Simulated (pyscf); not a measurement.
PySCF, gas phase, ωB97X-D3(BJ)/def2-SVP geometries. Correlated levels are frozen-core, on RHF or UHF. ΔMP2 is the change of the MP2 total energy from the triple- to the quadruple-zeta basis.

List the bond dissociation enthalpies at 298 K of H₂Al–Cl (SMILES [AlH2][Cl]) from CCSD(T)/def2-TZVPP + ΔMP2(QZVPP), from the weakest bond up.

Al–H to [HAl–Cl]• + H•: 84.2 kcal/mol; Al–Cl to AlH₂• + Cl•: 120.0 kcal/mol. Ring and multiple bonds, and those that leave no two simple radicals, are not listed. The radicals are drawn with the spin at the cut bond; how far it spreads was not checked. The CCSD(T) − MP2 part came from the unnamed code, without density fitting, on the same reference. Left out: the spin-orbit lowering of Cl.
